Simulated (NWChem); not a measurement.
C$_{2}$H$_{3}$ClF$_{2}$Si; SMILES C=C[Si](F)(F)Cl

```xyz
9

C     -0.8510    -2.5142    -0.0130
C     -0.6831    -1.3827     0.7010
Si     0.2905     0.0335     0.0341
F      0.8152    -0.3281    -1.4612
F      1.6080     0.3427     0.9325
Cl    -0.8050     1.7691    -0.0533
H     -0.4117    -2.6340    -1.0175
H     -1.4344    -3.3664     0.3753
H     -1.1413    -1.2929     1.7021
```
Atoms are numbered in this order, from 1.

Results from NWChem. Structure relaxed at the PBE-D3(BJ)/def2-SVP level.

For level revPBE/def2-SVP:

```yaml
highest occupied level (eV): -7.43
orbital gap (eV): 5.34
dipole (D): 2.41
```

### Question
Estimate the same quantities for level PW6B95/def2-SVP.

### Answer
The highest occupied level (eV) comes out as -8.80 and the orbital gap (eV) comes out as 7.68. The dipole (D) is 2.62.
